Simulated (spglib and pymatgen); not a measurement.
An unreduced description of a crystal follows.

```yaml
crystal:
  lattice:
    - [-5.37565, 6.60448, 7.77364]
    - [-9.27242, 8.33401, 0.00000]
    - [5.56319, -10.06354, 7.77364]
  atoms:
    - { symbol: Br, position: [0.65038, 0.57384, 0.08866] }
    - { symbol: Br, position: [0.53668, 0.75224, 0.58936] }
    - { symbol: Br, position: [0.08998, 0.81304, 0.26086] }
    - { symbol: Br, position: [0.20368, 0.63464, 0.76016] }
    - { symbol: H, position: [0.70068, 0.20764, 0.82856] }
    - { symbol: H, position: [0.06618, 0.35754, 0.87196] }
    - { symbol: H, position: [0.71718, 0.65424, 0.29816] }
    - { symbol: H, position: [0.52288, 0.26984, 0.85556] }
    - { symbol: H, position: [0.54598, 0.59114, 0.71786] }
    - { symbol: H, position: [0.77718, 0.02664, 0.97396] }
    - { symbol: H, position: [0.25578, 0.41854, 0.45886] }
    - { symbol: H, position: [0.29818, 0.79794, 0.86176] }
    - { symbol: H, position: [0.96318, 0.36024, 0.37556] }
    - { symbol: H, position: [0.97588, 0.72154, 0.28936] }
    - { symbol: H, position: [0.67418, 0.02934, 0.47756] }
    - { symbol: H, position: [0.48458, 0.96834, 0.89066] }
    - { symbol: H, position: [0.19438, 0.79574, 0.63166] }
    - { symbol: H, position: [0.76448, 0.66534, 0.06016] }
    - { symbol: H, position: [0.02318, 0.73264, 0.05136] }
    - { symbol: H, position: [0.21748, 0.11704, 0.49396] }
    - { symbol: H, position: [0.65598, 0.72804, 0.45176] }
    - { symbol: H, position: [0.08438, 0.65884, 0.89776] }
    - { symbol: H, position: [0.03968, 0.17924, 0.52096] }
    - { symbol: H, position: [0.44218, 0.58894, 0.48776] }
    - { symbol: H, position: [0.49088, 0.29674, 0.08106] }
    - { symbol: H, position: [0.24948, 0.09014, 0.26846] }
    - { symbol: O, position: [0.30818, 0.31174, 0.32816] }
    - { symbol: O, position: [0.64688, 0.10364, 0.02306] }
    - { symbol: O, position: [0.00738, 0.68714, 0.95586] }
    - { symbol: O, position: [0.09348, 0.28324, 0.32646] }
    - { symbol: O, position: [0.88528, 0.75824, 0.34246] }
    - { symbol: O, position: [0.70668, 0.07334, 0.72586] }
    - { symbol: O, position: [0.39778, 0.52874, 0.45906] }
    - { symbol: O, position: [0.73298, 0.69974, 0.39366] }
    - { symbol: O, position: [0.03368, 0.31354, 0.62366] }
    - { symbol: O, position: [0.43218, 0.07514, 0.02136] }
    - { symbol: O, position: [0.85508, 0.62864, 0.00706] }
    - { symbol: O, position: [0.34258, 0.85814, 0.89046] }
    - { symbol: Sc, position: [0.65008, 0.96604, 0.06826] }
    - { symbol: Sc, position: [0.09028, 0.42084, 0.28126] }
```

### Question
Reduce this cell to its standard setting and name the space group.

### Answer
Triclinic, point group -1, Pearson symbol aP40; the primitive cell holds 40 atoms. Sites, in one of the equivalent choices of origin:

Space group P-1 (No. 2); a = 7.606 Å, b = 8.499 Å, c = 8.785 Å, α = 96.33°, β = 114.97°, γ = 101.31°

| atom | site | symmetry | x | y | z |
|---|---|---|---|---|---|
| Sc | 2i | 1 | 0.1209 | 0.1590 | 0.6734 |
| H | 2i | 1 | 0.9410 | 0.1734 | 0.3303 |
| H | 2i | 1 | 0.0825 | 0.8455 | 0.1150 |
| H | 2i | 1 | 0.1454 | 0.0304 | 0.2189 |
| H | 2i | 1 | 0.4669 | 0.8371 | 0.1068 |
| H | 2i | 1 | 0.5865 | 0.0192 | 0.2203 |
| H | 2i | 1 | 0.6044 | 0.5483 | 0.3335 |
| H | 2i | 1 | 0.3604 | 0.3091 | 0.5157 |
| H | 2i | 1 | 0.1970 | 0.6823 | 0.4730 |
| H | 2i | 1 | 0.0340 | 0.5590 | 0.2938 |
| H | 2i | 1 | 0.3374 | 0.3156 | 0.0296 |
| H | 2i | 1 | 0.7424 | 0.5434 | 0.0628 |
| Br | 2i | 1 | 0.8558 | 0.3107 | 0.0811 |
| Br | 2i | 1 | 0.4665 | 0.2533 | 0.3059 |
| O | 2i | 1 | 0.9649 | 0.0971 | 0.4086 |
| O | 2i | 1 | 0.0510 | 0.9214 | 0.1881 |
| O | 2i | 1 | 0.3971 | 0.0878 | 0.8172 |
| O | 2i | 1 | 0.3288 | 0.3347 | 0.6124 |
| O | 2i | 1 | 0.0619 | 0.6614 | 0.3750 |
| O | 2i | 1 | 0.7126 | 0.6502 | 0.0817 |

The structure is the DFT-relaxed one (GGA, GGA+U or r2SCAN) of Materials Project entry mp-1197297. Analysis: spglib and pymatgen, 0.01 Å.
